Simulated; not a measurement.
Output of an unnamed-code run (abridged):

```
WARN the atoms were moved onto the symmetric positions of the space group found under crystal.symmetry.tolerance 1.0e-5 (fractional …
WARN dft: RAYON_NUM_THREADS=1 ignored (pool sized by the plan → 1); use --threads N
Pseudopotentials: kind: paw
Pseudopotential: Ag, paw, valence charge 19
Pseudopotential: V, paw, valence charge 13
Pseudopotential: S, paw, valence charge 6
Crystal: 8 atoms, lattice volume = 165.690 Å³
Basis set: ecut = 420.4159175005146 eV, 3219 PW (Γ), exchange–correlation on 90×90×90 points (8 copies of the dense FFT grid, shifted against one another)
Bands: 56, of which v1, the nominal top of the filled ones, is band 44 counted from 1 (43 counted from 0)
Symmetry: 8 space group operations
Space group: I-42d (ITA 122), of the structure as read, at distance tolerance 5.5e-5 Å
Magnetic group: BNS 122.333 (UNI 993), of the structure as read, at distance tolerance 5.5e-5 Å
k-points: 18 of 125 (time reversal used)
Initial density: superposition of atomic densities (chi_scale 0.1, normalization cell, long waves kept (reshape's long-wave potential 0.01 eV rms))
Starting moments: Σ|m| = 4 μB on 2 of 8 sites
Initial wavefunctions: pseudopotential atomic-orbital guess
Eigensolver: davidson
Functional: x = pbe(κ = 0.804, μ = 0.2195149727645171), c = pbe(β = 0.06672455060314922)
SCF iter   1: F=—  HF=-24618.704211 eV  |F-HF|=—  |Δ(HF+E_count)|=         —  Δρ=6.62e-2 (↑6.62e-2 ↓3.36e-2)  dr2=3.09e1  dr2_m=6.78e-1  M=4.058 μB ∫|m|=5.706 μB  β_m=0.30  ethr=3.10e-3  ⟨swp⟩=6.5  Hψ=7414  notcnv=0
Mixer restart at iter 1: flushing history
all-band conjugate gradients solve this SCF's bands
preconditioner: auto → Kerker (q_TF=auto, 2.455 Å⁻¹)
spin=Collinear: Kerker preconditioning applied to the charge; magnetization (m = ρ↑ − ρ↓) channel mixes plain (no charge-response kernel on spin).
SCF iter   2: F=—  HF=-24618.606352 eV  |F-HF|=—  |Δ(HF+E_count)|=   9.79e-2  Δρ=2.46e-2 (↑2.46e-2 ↓1.80e-2)  dr2=7.41e0  dr2_m=9.16e-2  M=3.995 μB ∫|m|=5.086 μB  β_m=0.39  ethr=3.10e-3  ⟨swp⟩=3.0  Hψ=4266  notcnv=0  defer=5
SCF iter   3: F=—  HF=-24618.117412 eV  |F-HF|=—  |Δ(HF+E_count)|=   4.89e-1  Δρ=1.21e-2 (↑1.21e-2 ↓1.08e-2)  dr2=2.23e0  dr2_m=2.57e-2  M=3.996 μB ∫|m|=4.946 μB  β_m=0.59  ethr=3.10e-3  ⟨swp⟩=3.1  Hψ=2852  notcnv=0  defer=8
SCF iter   4: F=—  HF=-24617.439239 eV  |F-HF|=—  |Δ(HF+E_count)|=   6.78e-1  Δρ=8.51e-3 (↑8.51e-3 ↓4.04e-3)  dr2=2.41e-1  dr2_m=1.27e-2  M=3.998 μB ∫|m|=4.826 μB  β_m=0.79  ethr=2.53e-3  ⟨swp⟩=3.3  Hψ=3509  notcnv=0  defer=8
SCF iter   5: F=—  HF=-24617.594732 eV  |F-HF|=—  |Δ(HF+E_count)|=         —  Δρ=2.99e-3 (↑2.99e-3 ↓1.37e-3)  dr2=3.96e-2  dr2_m=1.50e-3  M=3.998 μB ∫|m|=4.782 μB  β_m=0.79  ethr=2.74e-4  ⟨swp⟩=2.9  Hψ=3862  notcnv=0  defer=8
Mixer restart at iter 5: flushing history
SCF iter   6: F=—  HF=-24617.598432 eV  |F-HF|=—  |Δ(HF+E_count)|=   3.70e-3  Δρ=1.66e-3 (↑1.66e-3 ↓8.86e-4)  dr2=6.70e-3  dr2_m=5.88e-4  M=3.998 μB ∫|m|=4.801 μB  β_m=0.73  ethr=4.50e-5  ⟨swp⟩=2.0  Hψ=3737  notcnv=0  defer=9
SCF iter   7: F=—  HF=-24617.600079 eV  |F-HF|=—  |Δ(HF+E_count)|=   1.65e-3  Δρ=4.58e-4 (↑4.58e-4 ↓4.23e-4)  dr2=1.84e-3  dr2_m=1.73e-5  M=3.998 μB ∫|m|=4.789 μB  β_m=0.86  ethr=7.61e-6  ⟨swp⟩=2.0  Hψ=3714  notcnv=0  defer=9
SCF iter   8: F=—  HF=-24617.601958 eV  |F-HF|=—  |Δ(HF+E_count)|=   1.88e-3  Δρ=2.78e-4 (↑2.78e-4 ↓2.36e-4)  dr2=8.03e-4  dr2_m=1.72e-6  M=3.998 μB ∫|m|=4.789 μB  β_m=0.93  ethr=2.09e-6  ⟨swp⟩=2.0  Hψ=2800  notcnv=0  defer=9
SCF iter   9: F=—  HF=-24617.602185 eV  |F-HF|=—  |Δ(HF+E_count)|=   2.27e-4  Δρ=2.06e-4 (↑2.06e-4 ↓1.49e-4)  dr2=2.16e-4  dr2_m=2.98e-6  M=3.998 μB ∫|m|=4.784 μB  β_m=0.92  ethr=9.12e-7  ⟨swp⟩=2.0  Hψ=2897  notcnv=0  defer=9
SCF iter  10: F=—  HF=-24617.602230 eV  |F-HF|=—  |Δ(HF+E_count)|=   4.58e-5  Δρ=1.57e-4 (↑1.57e-4 ↓6.88e-5)  dr2=9.28e-5  dr2_m=3.41e-6  M=3.998 μB ∫|m|=4.783 μB  β_m=0.86  ethr=2.46e-7  ⟨swp⟩=2.5  Hψ=3272  notcnv=0  defer=9
SCF iter  11: F=—  HF=-24617.602239 eV  |F-HF|=—  |Δ(HF+E_count)|=   8.66e-6  Δρ=1.57e-5 (↑1.57e-5 ↓1.38e-5)  dr2=2.03e-6  dr2_m=7.94e-9  M=3.998 μB ∫|m|=4.784 μB  β_m=0.93  ethr=1.05e-7  ⟨swp⟩=2.0  Hψ=3265  notcnv=0  defer=9
SCF iter  12: F=—  HF=-24617.602240 eV  |F-HF|=—  |Δ(HF+E_count)|=   7.73e-7  Δρ=3.21e-6 (↑3.21e-6 ↓3.18e-6)  dr2=6.89e-8  dr2_m=9.32e-10  M=3.998 μB ∫|m|=4.784 μB  β_m=0.96  ethr=2.31e-9  ⟨swp⟩=2.0  Hψ=2976  notcnv=0  defer=9
SCF iter  13: F=-24617.602240 eV  HF=-24617.602240 eV  |F-HF|=3.37e-9  |Δ(HF+E_count)|=   5.88e-8  Δρ=1.02e-6 (↑1.02e-6 ↓8.18e-7)  dr2=7.44e-9  dr2_m=6.12e-11  M=3.998 μB ∫|m|=4.784 μB  ethr=7.83e-11  ⟨swp⟩=4.3  Hψ=6559  notcnv=0
SCF 1 converged in 13 iterations: F = -24617.602240 eV  dr2 = 7.44e-9
SCF converged after 13 iterations
Magnetization: 3.9977 μB (45.9988 up, 42.0012 down)
Absolute magnetization: 4.7860 μB (∫|ρ↑−ρ↓|, with the PAW one-centre terms)
Spin contamination: 0.1376 ħ² per cell (⟨S²⟩ above its minimum at these occupations)
Per-site moments (μB) at R_I (Å): [(-0.024416849450750334, 0.9909640686917028), (-0.02441684945075076, 0.9909640686917028), (1.732783261920959, 0.9714161542468976), (1.7327832619209587, 0.9714161542468974), (-0.06744442872594332, [...]
Free energy (F): -24617.602240 eV
Harris-Foulkes:  -24617.602240 eV  (|F-HF|=3.37e-9)
Internal energy: -24617.511994 eV  (E = F + TS)
E sigma→0 (E₀):  -24617.557117 eV
Entropy (-TS):   -0.090246 eV (-11.281 meV/atom)
Fermi energy:    9.025660 eV
--- Per-component energies (eV) ---
  E_band       = -1242.160822
  E_kinetic    = 2153.231391
  E_local      = -9927.780166  (includes V_loc(G=0)·N_el)
  E_nonlocal   = 189.445109
  E_hartree    = 4366.546161
  E_xc         = -1016.655578
  E_vxc        = -1146.971499  (∫ρ·V_xc dr)
  E_paw        = -12434.836720  (= ΣΔE_a)
  E_vpaw       = -1243.181004  (= ΣTr[D̂ρ^β])
  E_aug_tail   = 0.001160  (compensation charges beyond the density's cutoff)
  E_ewald      = -7947.463350
  E_smearing   = -0.090246  (= −TS)
  E_closure    = -0.000000  (closes the sum)
  Σ components = -24617.602240   (vs F -24617.602240, Δ=0.00e0)
--- Forces (eV/Å), atoms counted from 1 ---
  atom   1  Ag    -0.00000000     0.00000000     0.00000000
  atom   2  Ag    -0.00000000    -0.00000000     0.00000000
  atom   3  V     -0.00000000     0.00000000     0.00000000
  atom   4  V     -0.00000000     0.00000000     0.00000000
  atom   5  S     -0.00000000     1.63942548     0.00000000
  atom   6  S     -0.00000000    -1.63942548    -0.00000000
  atom   7  S     -1.63942548     0.00000000     0.00000000
  atom   8  S      1.63942548    -0.00000000     0.00000000
  max |Σ_I F_I| component: 2.22e-16 eV/Å
--- Stress (GPa, compression-positive) ---
        2.637354       0.000000       0.000000
        0.000000       2.637354      -0.000000
        0.000000       0.000000       2.923029
  P = ⅓ Tr σ = 2.7326 GPa (27.326 kbar)
  The stress holds the Pulay correction. Without it, at fixed plane waves, as pw.x and ABINIT print it: P = 2.6991 GPa
--- Band table (eV; the first three rows and the last of 36) ---
  k-point 0 ↑: bands = ["-82.8946", "-82.8945", "-56.2854", "-56.2847", "-46.4037", "-46.4022", "-46.3911", "-46.3910", "-46.3903", "-46.3903", "-30.1540", "-30.1535", "-30.1529", "-30.1490", "-30.1472", "-30.1420", "-4.7622", "-4.1031", "-4.1023", [...]
  k-point 1 ↑: bands = ["-82.8945", "-82.8945", "-56.2852", "-56.2849", "-46.4033", "-46.4027", "-46.3908", "-46.3908", "-46.3905", "-46.3905", "-30.1542", "-30.1540", "-30.1520", "-30.1504", "-30.1450", "-30.1431", "-4.4210", "-4.2258", "-4.2221", [...]
  k-point 2 ↑: bands = ["-82.8946", "-82.8945", "-56.2855", "-56.2846", "-46.4039", "-46.4020", "-46.3911", "-46.3911", "-46.3902", "-46.3902", "-30.1539", "-30.1539", "-30.1523", "-30.1484", "-30.1484", "-30.1417", "-4.9141", "-4.0362", "-4.0249", [...]
  k-point 17 ↓: bands = ["-82.9205", "-82.9205", "-54.3749", "-54.3749", "-46.4272", "-46.4272", "-46.4176", "-46.4176", "-46.4164", "-46.4164", "-28.2836", "-28.2836", "-28.2536", "-28.2536", "-28.2448", "-28.2448", "-4.5320", "-4.5320", "-4.0857", [...]
```

The structure:

```
CELL_PARAMETERS angstrom
     -2.75976     2.75976     5.43865
      2.75976    -2.75976     5.43865
      2.75976     2.75976    -5.43865
ATOMIC_POSITIONS crystal
  Ag 0.75000 0.25000 0.50000
  Ag 0.00000 0.00000 0.00000
  V  0.25000 0.75000 0.50000
  V  0.50000 0.50000 0.00000
  S  0.13240 0.12500 0.50740
  S  0.61760 0.62500 0.49260
  S  0.37500 0.86760 0.99260
  S  0.87500 0.38240 0.00740
```
Moments meant for the start (each program seeds them in its own way; μB, in the order of the atoms Ag Ag V V S S S S): 0.0 0.0 2.0 2.0 0.0 0.0 0.0 0.0.

Reconstruct the input of this run.

Other spellings and defaults could give the same log, and not every line can be read from it. The input that was run (DFT, PBE, plane waves, default PAW files):

Input for the unnamed code:
```yaml
# VAgS2
crystal:
  lattice:
    - [-2.759765, 2.759765, 5.438651]
    - [2.759765, -2.759765, 5.438651]
    - [2.759765, 2.759765, -5.438651]
  atoms:
    - { symbol: Ag, position_ang: [0.000000, 2.759765, 2.719326] }
    - { symbol: Ag, position_ang: [0.000000, 0.000000, 0.000000] }
    - { symbol: V, position_ang: [2.759765, 0.000000, 2.719326], spin: 2.0 }
    - { symbol: V, position_ang: [0.000000, 0.000000, 5.438651], spin: 2.0 }
    - { symbol: S, position_ang: [1.379882, 1.420727, -1.359663] }
    - { symbol: S, position_ang: [1.379882, 1.339038, 4.078988] }
    - { symbol: S, position_ang: [4.098803, 1.379882, 1.359663] }
    - { symbol: S, position_ang: [-1.339038, 1.379882, 6.798314] }
basis:
  ecutwfc: 30.9 Ry
kpoints:
  mp_grid: { grid: [5, 5, 5], shift: [0.5, 0.5, 0.5] }
hamiltonian:
  xc: pbe
  pseudopotentials: { kind: paw }
magnetization:
  spin_polarized: true
scf:
  occupations: { method: fermi_dirac, width: 0.0073 Ry }
output:
  forces: true
  eigenvalues: true
  stress: true
```

The starting cell was generated: these elements placed on a structure prototype, without a prior relaxation; it need not be a known phase or ordering of this composition. The magnetic order is the one reached from the typed start; others were not searched systematically. Forces in this geometry exceed 1 eV/Å. The unnamed code's pressure includes its estimate of the finite-basis (Pulay) stress.

The unnamed code is a quantum-chemistry and plane-wave program.
